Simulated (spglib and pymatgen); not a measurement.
TmNi₄B in P6/mmm

Space group P6/mmm (No. 191); a = 4.897 Å, b = 4.897 Å, c = 6.864 Å, α = 90.00°, β = 90.00°, γ = 120.00°

| atom | site | symmetry | x | y | z |
|---|---|---|---|---|---|
| Tm | 1b | 6/mmm | 0.0000 | 0.0000 | 0.5000 |
| Tm | 1a | 6/mmm | 0.0000 | 0.0000 | 0.0000 |
| Ni | 6i | 2mm | 0.5000 | 0.5000 | 0.2910 |
| Ni | 2c | -6m2 | 0.3333 | 0.6667 | 0.0000 |
| B | 2d | -6m2 | 0.3333 | 0.6667 | 0.5000 |

### Question
Generate every atomic position in the conventional cell.

### Answer
12 atoms, in fractional coordinates:

```csv
atom,x,y,z
Tm,0.0000,0.0000,0.5000
Tm,0.0000,0.0000,0.0000
Ni,0.0000,0.5000,0.2910
Ni,0.0000,0.5000,0.7090
Ni,0.5000,0.0000,0.2910
Ni,0.5000,0.0000,0.7090
Ni,0.5000,0.5000,0.2910
Ni,0.5000,0.5000,0.7090
Ni,0.3333,0.6667,0.0000
Ni,0.6667,0.3333,0.0000
B,0.3333,0.6667,0.5000
B,0.6667,0.3333,0.5000
```

Structure: Materials Project mp-10129, relaxed with DFT. Analysis: spglib and pymatgen, 0.01 Å.
